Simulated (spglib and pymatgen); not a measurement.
LaCeCo$_{10}$: a form to analyse

Space group Pmmm (No. 47); a = 4.0020 Å, b = 4.9273 Å, c = 8.5513 Å, α = β = γ = 90.00°

| atom | site | symmetry | x | y | z |
|---|---|---|---|---|---|
| La | 1c | mmm | 0.0000 | 0.0000 | 0.5000 |
| Ce | 1e | mmm | 0.0000 | 0.5000 | 0.0000 |
| Co | 2r | mm2 | 0.0000 | 0.5000 | 0.3201 |
| Co | 2q | mm2 | 0.0000 | 0.0000 | 0.1563 |
| Co | 1b | mmm | 0.5000 | 0.0000 | 0.0000 |
| Co | 1h | mmm | 0.5000 | 0.5000 | 0.5000 |
| Co | 4v | m.. | 0.5000 | 0.2503 | 0.2470 |

Question: Which reflections appear in the electron diffraction pattern down [001]?

Answer: one of each Friedel pair, out to 1.00 1/Å (kinematic intensities, thin crystal, no double diffraction; above 0.5 % of the strongest):

```json
[
 {"hkl": "100", "g (1/Å)": "0.250", "d (Å)": "4.002", "I (%)": "7.2"},
 {"hkl": "020", "g (1/Å)": "0.406", "d (Å)": "2.464", "I (%)": "26"},
 {"hkl": "120", "g (1/Å)": "0.477", "d (Å)": "2.098", "I (%)": "55"},
 {"hkl": "1 -2 0", "g (1/Å)": "0.477", "d (Å)": "2.098", "I (%)": "55"},
 {"hkl": "200", "g (1/Å)": "0.500", "d (Å)": "2.001", "I (%)": "100"},
 {"hkl": "220", "g (1/Å)": "0.644", "d (Å)": "1.553", "I (%)": "11"},
 {"hkl": "2 -2 0", "g (1/Å)": "0.644", "d (Å)": "1.553", "I (%)": "11"},
 {"hkl": "300", "g (1/Å)": "0.750", "d (Å)": "1.334", "I (%)": "0.7"},
 {"hkl": "040", "g (1/Å)": "0.812", "d (Å)": "1.232", "I (%)": "37"},
 {"hkl": "320", "g (1/Å)": "0.852", "d (Å)": "1.173", "I (%)": "17"},
 {"hkl": "3 -2 0", "g (1/Å)": "0.852", "d (Å)": "1.173", "I (%)": "17"},
 {"hkl": "240", "g (1/Å)": "0.953", "d (Å)": "1.049", "I (%)": "25"},
 {"hkl": "2 -4 0", "g (1/Å)": "0.953", "d (Å)": "1.049", "I (%)": "25"},
 {"hkl": "400", "g (1/Å)": "0.999", "d (Å)": "1.001", "I (%)": "22"}
]
```

The structure is the DFT-relaxed one (GGA, GGA+U or r2SCAN) of Materials Project entry mp-1223000. By spglib and pymatgen, symprec 0.01 Å.
